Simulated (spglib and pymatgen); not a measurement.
**Ti₃In: a form to analyse**

```
CELL_PARAMETERS angstrom
      5.90294     0.00000     0.00000
     -2.95147     5.11210     0.00000
      0.00000     0.00000     4.77396
ATOMIC_POSITIONS crystal
  Ti 0.16521 0.33042 0.25000
  Ti 0.83479 0.66958 0.75000
  Ti 0.83479 0.16521 0.75000
  Ti 0.16521 0.83479 0.25000
  Ti 0.66958 0.83479 0.25000
  Ti 0.33042 0.16521 0.75000
  In 0.33333 0.66667 0.75000
  In 0.66667 0.33333 0.25000
```

Problem. Give the reciprocal lattice vectors (with 2π) and the volume of the Brillouin zone.

Solution. rows in 1/Å:
```
1.0644  0.6145  0.0000
0.0000  1.2291  0.0000
0.0000  0.0000  1.3161
```

Zone volume 1.722 Å⁻³.

Problem. Reduce the Γ-centred 12×12×8 Monkhorst–Pack mesh by symmetry and time reversal: how many points are left?

Solution. 95 of 1152.

Structure: Materials Project mp-866046, relaxed with DFT. Worked out with spglib and pymatgen to 0.01 Å.
